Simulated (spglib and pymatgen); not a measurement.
```
CELL_PARAMETERS angstrom
      5.83973     0.00000     0.00000
      0.00000     6.01005     0.00000
     -5.80874     0.00000     8.31976
ATOMIC_POSITIONS crystal
  Sr 0.73297 0.45175 0.24664
  Sr 0.26703 0.54825 0.75336
  Sr 0.26703 0.95175 0.25336
  Sr 0.73297 0.04825 0.74664
  Yb 0.50000 0.00000 0.00000
  Yb 0.50000 0.50000 0.50000
  Nb 0.00000 0.00000 0.50000
  Nb 0.00000 0.50000 0.00000
  O  0.85908 0.03422 0.26700
  O  0.14092 0.96578 0.73300
  O  0.14092 0.53422 0.23300
  O  0.85908 0.46578 0.76700
  O  0.68062 0.30752 0.95679
  O  0.31938 0.69248 0.04321
  O  0.31938 0.80752 0.54321
  O  0.68062 0.19248 0.45679
  O  0.75645 0.72747 0.44608
  O  0.24355 0.27253 0.55392
  O  0.24355 0.22747 0.05392
  O  0.75645 0.77253 0.94608
```

### Question
Compute the reciprocal basis b1, b2, b3 (a_i·b_j = 2π δ_ij).

### Answer
rows in 1/Å:
```
1.0759  0.0000  0.7512
0.0000  1.0454  0.0000
0.0000  0.0000  0.7552
```

Zone volume 0.8495 Å⁻³.

### Question
Reduce the Γ-centred 8×6×4 Monkhorst–Pack mesh by symmetry and time reversal: how many points are left?

### Answer
72 of 192.

The structure is the DFT-relaxed one (GGA, GGA+U or r2SCAN) of Materials Project entry mp-10093. Worked out with spglib and pymatgen to 0.01 Å.
